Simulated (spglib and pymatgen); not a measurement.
Simulated powder pattern, Cu Kα, λ = 1.54184 Å (kinematic, ideal powder, no thermal factors, no anomalous dispersion; the 14 strongest lines at most, above 1 %, up to 2θ = 90°):

| 2θ (°) | I/Imax (%) |
|---|---|
| 27.06 | 21 |
| 29.63 | 19 |
| 31.69 | 30 |
| 34.24 | 100 |
| 34.56 | 99 |
| 36.07 | 56 |
| 45.91 | 15 |
| 50.58 | 22 |
| 52.79 | 29 |
| 55.39 | 13 |
| 55.79 | 13 |
| 56.65 | 15 |
| 68.25 | 17 |
| 69.02 | 12 |

Q: Which structure gives this pattern?
A. YGa2, P6/mmm (No. 191), a = b = 4.1740 Å, c = 4.1475 Å, α = β = 90.00°, γ = 120.00°
B. Y5Ga3, P6₃/mcm (No. 193), a = b = 8.6257 Å, c = 6.5915 Å, α = β = 90.00°, γ = 120.00°
C. YGa6, P4/nbm, origin choice 1 (No. 125), a = b = 5.9239 Å, c = 7.5135 Å, α = β = γ = 90.00°
D. Y3Ge4, Cmcm (No. 63), a = 4.0723 Å, b = 10.6667 Å, c = 14.2658 Å, α = β = γ = 90.00°

A: B, Y5Ga3, P6₃/mcm (No. 193), a = b = 8.6257 Å, c = 6.5915 Å, α = β = 90.00°, γ = 120.00°

Other candidates: YGa6, DFT-relaxed, Materials Project mp-30681; Y3Ge4, DFT-relaxed, Materials Project mp-17381; YGa2, DFT-relaxed, Materials Project mp-1914.

Coordinates from mp-510521 of the Materials Project (computed, not measured). By spglib and pymatgen, symprec 0.01 Å.
